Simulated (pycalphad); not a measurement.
Source of the numbers: pycalphad with the COST 507 light-alloy database (1999); pressure 1 atm. The database dates from 1999; later assessments differ in places, in temperatures and in the compounds included. Diffusion is slow at the low end, where real alloys seldom reach equilibrium.

Molar enthalpy of Al-0.23Cu-0.16Li (at.%) in equilibrium (SER reference):

```
T (K)  H (kJ/mol)            phases
-----  ----------  ----------------
1100        34.01            liquid
1060        32.74            liquid
1020        31.48            liquid
980         30.21            liquid
960         29.57            liquid
940         28.94            liquid
900         16.94               fcc
880         16.28               fcc
860         15.63               fcc
820         14.37               fcc
780         13.13               fcc
740         11.93               fcc
700         10.75               fcc
660          9.59               fcc
620          8.44               fcc
580          7.32  fcc + ALCU_THETA
540          6.18  fcc + ALCU_THETA
500          5.06   fcc + ALCULI_TB
460          3.97   fcc + ALCULI_TB
420          2.91   fcc + ALCULI_TB
```

Cooling from 940 K to 900 K, across the freezing range, releases 12.0 kJ/mol, or 444 J/g. The slope is 32 J/(mol K) in the liquid and 33 J/(mol K) just below the solidus, where it includes any heat of precipitation. Liquidus 932 K, solidus 919 K. Changes were sought between steps of 20 K, so a narrower field can be missed.

Database names, with the compositions (at.%) that they take in these runs: ALCU_THETA: Al 67 Cu 33; ALCULI_TB: Al 60 Cu 32 Li 8.
